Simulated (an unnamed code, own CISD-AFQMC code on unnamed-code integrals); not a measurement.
HAlF, SMILES `[F][AlH-]` (excited triplet) (charge -1, multiplicity 3). This triplet is an excited state, 1.08 eV above the relaxed singlet at the level composite: frozen-core CCSD(T) with HF/aug-cc-pVQZ and the correlation energy extrapolated as X^-3 from aug-cc-pVTZ and aug-cc-pVQZ, plus CCSDT(Q) minus CCSD(T) in aug-cc-pVDZ // PBE0-D3(BJ)/def2-TZVPD (unnamed code).

Z-matrix (Å, degrees):
```
Al
F 1 1.7199
H 1 1.6262 2 114.53
```
Charge -1, spin multiplicity 3.

Frozen-core correlation energies in aug-cc-pVDZ at a geometry from PBE0-D3(BJ)/def2-TZVPD, on an HF energy of -341.98520 Ha (<S^2> = 2.00). Wave-function levels are from the unnamed code, the walk from an own CISD-AFQMC code on the unnamed code integrals (time step 0.005/Ha, trial state from CCSD amplitudes, largest double 0.04).

| level | correlation energy (mHa) |
|---|---|
| MP2 | -266.9 |
| CCSD | -280.4 |
| CCSD(T) | -287.0 |
| CCSDT(Q) | -288.2 |

Task: What correlation energy does phaseless AFQMC give, and where does it lie among these levels?

Result: -288.3 ± 0.3 mHa (one standard error). AFQMC minus each level: MP2 -21.4 mHa, CCSD -7.9 mHa, CCSD(T) -1.2 mHa, CCSDT(Q) -0.1 mHa.
